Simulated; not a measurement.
# Lattice dynamics of RbHPd (built on the sites of a database entry of LiHPd), part 2 of 3

Wanted: phonon frequencies of RbHPd (built on the sites of a database entry of LiHPd) and what follows from them.

DFT PBEsol, scalar-relativistic, plane waves, PAW.

So far: Starting point; Bringing the structure to rest, k-mesh 12×12×8.

The structure was built from a prototype and need not be the compound's stable phase.

## 3. Bringing the structure to rest, k-mesh 14×14×8

The relaxation is repeated from its end, on the mesh and smearing that suit the cell and gap now reached.

File input.yaml:

```yaml
crystal:
  lattice:
    - [2.972163909, 0.0, 0.0]
    - [0.0, 2.972163909, 0.0]
    - [0.0, 0.0, 5.4308435516]
  atoms:
    - { symbol: Rb, position: [0.5, 0.5, 0.5] }
    - { symbol: H, position: [0.5, 0.5, 0.0] }
    - { symbol: Pd, position: [0.0, 0.0, 0.0] }
kpoints:
  mp_grid: { grid: [14, 14, 8] }
hamiltonian:
  xc: pbesol
scf:
  occupations: { method: gaussian, width: 0.1 }
output:
  forces: true
  stress: true
  eigenvalues: true
  write_density: true
  write_potential: true
  elf: true
  volumetric_format: npy
relax:
  adjacent_minimum: "off"
  f_tol: 0.005
  max_steps: 80
  cell: { stress_tol: 0.05 }
```

Started as:

```sh
$ dft run input.yaml --threads 8 --pin off --max-ram 14336MiB --backend cpu --events-out ev --progress --plain --runs-dir out
```

Numbers of over 12 decimals in the logs are rounded to 6 here.

The log of the run:

```text
[...]
Crystal: 3 atoms, lattice volume = 47.975 Å³
Basis set: ecut = 420 eV, 911 PW (Γ), exchange–correlation on 40×40×80 points (8 copies of the dense FFT grid, shifted against one another)
Bands: 18, of which v1, the nominal top of the filled ones, is band 14 counted from 1 (13 counted from 0)
Symmetry: 16 space group operations
[...]
k-points: 180 of 1568
[...]
k-point 179: bands = [... 10 lower, 9.1717, 9.8784, 11.3361, 11.3864, 13.6116, 13.6116, 15.8789, 17.8130]
--- Relaxed structure (2 steps of the walk, 2 accepted, 1 SCFs on fresh bases) ---
[...]
cell:  # Å, volume = 47.8959 Å³
    - [2.971402, 0, 0.0]
    - [0, 2.971402, 0.0]
    - [0.0, 0.0, 5.424702]
  atoms:
    - { symbol: Rb, position: [0.5, 0.5, 0.5] }
    - { symbol: H, position: [0.5, 0.5, 0.0] }
    - { symbol: Pd, position: [0, 0, 0.0] }
[key lines of the parts left out:]
SCF converged after 5 iterations
Free energy (F): -10138.938952 eV
Fermi energy:    12.311637 eV
P = ⅓ Tr σ = 0.0335 GPa (0.335 kbar)
```

The job ended after 3.7 s (8 threads of Intel Xeon Platinum 8259CL at 2.50GHz (Skylake/Cascade Lake), shared host; peak memory 0.56 GiB; 23 s of CPU time).

Step by step:

| step | energy less that of the first step (eV) | largest force component (eV/Å) | pressure (GPa) | volume (Å³) |
| --- | --- | --- | --- | --- |
| 1 | 0.0000 | 0.0000 | -0.05 | 47.97 |
| 2 | 0.0000 | 0.0000 | 0.03 | 47.90 |
| 3* | 0.0000 | 0.0000 | 0.03 | 47.90 |

Relaxation steps marked * repeat the geometry before them on a plane-wave basis chosen anew for their cell, so energy and pressure can jump there.

Forces are held to the 16 operations that the run works with; a distortion that breaks them can't arise in this run.

| conventional cell, symmetrised | before | after | change |
| --- | --- | --- | --- |
| a (Å) | 2.972 | 2.971 | -0.0 % |
| b (Å) | 2.972 | 2.971 | -0.0 % |
| c (Å) | 5.431 | 5.425 | -0.1 % |
| volume (Å³/atom) | 15.99 | 15.97 | -0.2 % |

Final coordinates:

```xyz
3
Lattice="2.9714 0.0000 0.0000 0.0000 2.9714 0.0000 0.0000 0.0000 5.4247" Properties=species:S:1:pos:R:3 pbc="T T T"
Rb    1.4857    1.4857    2.7124
H     1.4857    1.4857    0.0000
Pd    0.0000    0.0000    0.0000
```

Numbers from this step:

```yaml
pressure: 0.03349 GPa
volume_per_atom: 15.97 Å³
```

In this step the volume went from 15.99 to 15.97 Å³/atom.

## 4. Relaxing to small forces for the phonons

Phonons need a cell at rest on their own settings, so the relaxation is repeated with tight tolerances on forces and stress on the k mesh and occupations of the first response run.

File input.yaml:

```yaml
crystal:
  lattice:
    - [2.9714022828, 0.0, 0.0]
    - [0.0, 2.9714022828, 0.0]
    - [0.0, 0.0, 5.4247017567]
  atoms:
    - { symbol: Rb, position: [0.5, 0.5, 0.5] }
    - { symbol: H, position: [0.5, 0.5, 0.0] }
    - { symbol: Pd, position: [0.0, 0.0, 0.0] }
kpoints:
  mp_grid: { grid: [16, 16, 8] }
hamiltonian:
  xc: pbesol
scf:
  occupations: { method: methfessel_paxton, width: 0.2 }
output:
  forces: true
  stress: true
  eigenvalues: true
relax:
  adjacent_minimum: "off"
  f_tol: 0.001
  max_steps: 60
  cell: { stress_tol: 0.01 }
```

The log of the run:

```text
[...]
Crystal: 3 atoms, lattice volume = 47.896 Å³
Basis set: ecut = 420 eV, 911 PW (Γ), exchange–correlation on 40×40×80 points (8 copies of the dense FFT grid, shifted against one another)
Bands: 18, of which v1, the nominal top of the filled ones, is band 14 counted from 1 (13 counted from 0)
Symmetry: 16 space group operations
[...]
k-points: 225 of 2048
[...]
k-point 224: bands = [... 10 lower, 9.1585, 9.8723, 11.3183, 11.3797, 13.6099, 13.6099, 15.8792, 17.8141]
--- Relaxed structure (3 steps of the walk, 3 accepted, 1 SCFs on fresh bases) ---
[...]
cell:  # Å, volume = 47.9454 Å³
    - [2.969168, 0.0, 0.0]
    - [0.0, 2.969168, 0.0]
    - [0.0, 0.0, 5.438471]
  atoms:
    - { symbol: Rb, position: [0.5, 0.5, 0.500000] }
    - { symbol: H, position: [0.5, 0.5, 0.0] }
    - { symbol: Pd, position: [0, 0, 0.0] }
[key lines of the parts left out:]
SCF converged after 7 iterations
Free energy (F): -10138.941187 eV
Fermi energy:    12.362570 eV
P = ⅓ Tr σ = 0.0048 GPa (0.048 kbar)
```

Run time: 5.5 s. Hardware: 8 threads; peak memory 0.59 GiB.

The steps of the relaxation:

| step | energy less that of the first step (eV) | largest force component (eV/Å) | pressure (GPa) | volume (Å³) |
| --- | --- | --- | --- | --- |
| 1 | 0.0000 | 0.0000 | 0.04 | 47.90 |
| 2 | -0.0001 | 0.0000 | -0.05 | 48.00 |
| 3 | -0.0001 | 0.0000 | 0.00 | 47.95 |
| 4* | -0.0001 | 0.0000 | 0.00 | 47.95 |

Relaxation steps marked * repeat the geometry before them on a plane-wave basis chosen anew for their cell, so energy and pressure can jump there.

The run keeps the 16 symmetry operations that it works with, so distortions that break them were not tested.

| conventional cell, symmetrised | before | after | change |
| --- | --- | --- | --- |
| a (Å) | 2.971 | 2.969 | -0.1 % |
| b (Å) | 2.971 | 2.969 | -0.1 % |
| c (Å) | 5.425 | 5.438 | +0.3 % |
| volume (Å³/atom) | 15.97 | 15.98 | +0.1 % |

Final coordinates:

```cif
data_structure
_symmetry_space_group_name_H-M 'P 1'
_symmetry_Int_Tables_number 1
_cell_length_a 2.9692
_cell_length_b 2.9692
_cell_length_c 5.4385
_cell_angle_alpha 90.000
_cell_angle_beta 90.000
_cell_angle_gamma 90.000
_cell_volume 47.95
loop_
_atom_site_label
_atom_site_type_symbol
_atom_site_fract_x
_atom_site_fract_y
_atom_site_fract_z
_atom_site_occupancy
Rb1 Rb 0.50000 0.50000 0.50000 1
H2 H 0.50000 0.50000 0.00000 1
Pd3 Pd 0.00000 0.00000 0.00000 1
```

Numbers from this step:

```yaml
pressure: 0.004787 GPa
volume_per_atom: 15.98 Å³
```

The forces vanish by symmetry and the pressure is 0.005 GPa, within the tolerances set. The cell now holds 15.98 Å³/atom.

## 5. Modes at Γ

The zone centre comes first: it holds the modes that light can see, as far as symmetry allows. No field response is asked, since the mesh shows no gap.

input.yaml, the sections that differ from step 4:

```yaml
crystal:
  lattice:
    - [2.9691684273, 0.0, 0.0]
    - [0.0, 2.9691684273, 0.0]
    - [0.0, 0.0, 5.4384714041]
  atoms:
    - { symbol: Rb, position: [0.5, 0.5, 0.5] }
    - { symbol: H, position: [0.5, 0.5, 0.0] }
    - { symbol: Pd, position: [0.0, 0.0, 0.0] }
output:
  eigenvalues: true
phonons:
  method: dfpt
# kpoints, hamiltonian, scf: as in step 4
# relax: removed
```

The log of the run:

```text
zone centre: on kpoints.mp_grid the ground state, and the responses unless they are solved on pairs of k-points, stand on 405 of the mesh's 2048 k-points, reduced under 8 symmetry operations, with k and −k counted as one. Each operation leaves every solved displacement unchanged or reverses it
[...]
Crystal: 3 atoms, lattice volume = 47.945 Å³
Basis set: ecut = 420 eV, 927 PW (Γ), exchange–correlation on 40×40×80 points (8 copies of the dense FFT grid, shifted against one another)
Bands: 18, of which v1, the nominal top of the filled ones, is band 14 counted from 1 (13 counted from 0)
Symmetry: 16 space group operations
k-points: 405 of 2048 (irreducible under 8 space group operations)
[...]
SCF iter   1: F=—  HF=-10138.951567 eV  |F-HF|=—  |Δ(HF+E_count)|=         —  Δρ=8.35e-3  dr2=5.09e-2  ethr=1.77e-3  ⟨swp⟩=5.3  Hψ=37459  notcnv=0
[...]
SCF iter  10: F=-10138.941187 eV  HF=-10138.941187 eV  |F-HF|=0.00e0  |Δ(HF+E_count)|=  1.46e-11  S|Δr|=    0.00e0  Δρ=7.50e-8  dr2=2.92e-12  ethr=1.00e-12  ⟨swp⟩=6.0  Hψ=32520  notcnv=0
[...]
SCF 1 converged in 10 iterations: F = -10138.941187 eV  dr2 = 2.92e-12
[...]
DFPT response loops at Γ: preconditioner auto → Kerker (q_TF=auto, 2.494 Å⁻¹) (partly filled bands, converged f_vac=0.000); β = 1.00, the filter's whole step (`scf.mixing.beta` (0.50) is not read by the response loops under this deck's `scf.mixing.preconditioner`; to damp them name `kerker` or `kerker_dos`, under which they read `scf.mixing.beta`, and type it under 1.00, their step now; both keys bind the ground state too); Broyden in place of MSR1
SCF converged after 10 iterations
[...]
Free energy (F): -10138.941187 eV
[...]
Internal energy: -10138.941610 eV  (E = F + TS)
E sigma→0 (E₀):  -10138.941293 eV
Entropy (-TS):   0.000423 eV (0.141 meV/atom)
Fermi energy:    12.362569 eV
[...]
--- Band table (eV; the first three rows and the last of 405) ---
  k-point 0: bands = [... 10 lower, 8.7844, 10.1629, 10.1629, 10.6128, 13.5800, 14.2876, 14.7055, 19.5950]
  k-point 1: bands = [... 10 lower, 8.8545, 10.1707, 10.1707, 10.6129, 13.1214, 14.4206, 14.6916, 19.4947]
  k-point 2: bands = [... 10 lower, 9.0733, 10.1896, 10.1896, 10.6131, 12.2438, 14.4817, 14.6584, 19.3105]
  k-point 404: bands = [... 10 lower, 9.1585, 9.8723, 11.3183, 11.3797, 13.6099, 13.6099, 15.8792, 17.8141]
--- Phonons (Γ-DFPT): 6 representative perturbations + reference, on 405 of 2048 k-points (Σ response iterations 20) ---
  k mesh reduced under 8 symmetry operations, with k and −k counted as one. Each operation leaves every solved displacement unchanged or reverses it
  ASR residual: 7.404e-5 → 0.000e0 eV/Å²; symmetrization residual: 4.008e-7 eV/Å²
  ASR residual per site (eV/Å²): 4.30e-5 2.32e-5 7.40e-5
  Γ frequencies (cm⁻¹): -525.81 -525.81 0.00 0.00 0.00 49.07 49.07 123.04 957.90
  non-analytic LO–TO correction: not included (Born effective charges unavailable; polar crystals: no LO–TO splitting at Γ)
```

Run time: 26 s. Hardware: 8 threads; peak memory 1.2 GiB; 2.9 min of CPU time.

This step gave:

```
sum-rule residual before enforcement                    : 7.40e-5 eV/Å²
point group                                             : 4/mmm
highest optical mode at the zone centre (no LO-TO term) : 957.9 cm⁻¹
lowest optical zone-centre mode                         : -525.8 cm⁻¹
```

Patterns of degenerate modes are one choice out of their space. Modes at Γ, with each element's share of the kinetic energy (negative means imaginary):

| mode | frequency (cm⁻¹) | symmetry | Rb % | H % | Pd % |
| --- | --- | --- | --- | --- | --- |
| 1 | -525.8 | Eu | 0 | 99 | 1 |
| 2 | -525.8 | Eu | 0 | 99 | 1 |
| 3 | 0.0 | acoustic | 44 | 1 | 55 |
| 4 | 0.0 | acoustic | 44 | 1 | 55 |
| 5 | 0.0 | acoustic | 44 | 1 | 55 |
| 6 | 49.1 | Eu | 56 | 0 | 44 |
| 7 | 49.1 | Eu | 56 | 0 | 44 |
| 8 | 123.0 | A2u | 55 | 0 | 45 |
| 9 | 957.9 | A2u | 0 | 99 | 0 |

Displacements in mode 1 (-525.8 cm⁻¹), the largest set to 1:
```
Rb1  0.00  0.00  0.00
H2   1.00  0.00  0.00
Pd3 -0.01  0.00  0.00
```

Displacements in mode 9 (957.9 cm⁻¹), the largest set to 1:
```
Rb1  0.00  0.00 -0.01
H2   0.00  0.00  1.00
Pd3  0.00  0.00 -0.01
```

Before it was imposed, the acoustic sum rule was missed by 7.4e-5 eV/Å². Small misses are needed for a sound result but don't prove that mesh and cutoff are converged. The lowest optical mode is imaginary, 525.8i cm⁻¹, so the energy falls along it.

[end of part 2 of 3]

[Logs are printed without paths, hosts, clocks, repeated set-up lines and the standing remarks that a program may print on its own settings, such as how far it seeks lower states.]

[Hosts, paths, dates, database ids (printed as entryN), source tags and the programs' standing remarks are cut or masked in the printed files.]
